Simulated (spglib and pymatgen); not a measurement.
**TaCo3 structure problem**

Given:

```xyz
4
Lattice="3.6227 0.0000 0.0000 0.0000 3.6227 0.0000 0.0000 0.0000 3.6227" Properties=species:S:1:pos:R:3 pbc="T T T"
Ta     0.0000     0.0000     0.0000
Co     0.0000     1.8114     1.8114
Co     1.8114     0.0000     1.8114
Co     1.8114     1.8114     0.0000
```

Q: Reduce this cell to its standard setting and name the space group.

A: Cubic, point group m-3m, Pearson symbol cP4, Cu3Au type structure; the primitive cell holds 4 atoms. Sites, in one of the equivalent choices of origin:

Space group Pm-3m (No. 221); a = b = c = 3.623 Å, α = β = γ = 90.00°

```tsv
atom	site	symmetry	x	y	z
Ta	1a	m-3m	0.0000	0.0000	0.0000
Co	3c	4/mm.m	0.0000	0.5000	0.5000
```

Coordinates from mp-11358 of the Materials Project (computed, not measured). Analysis: spglib and pymatgen, 0.01 Å.
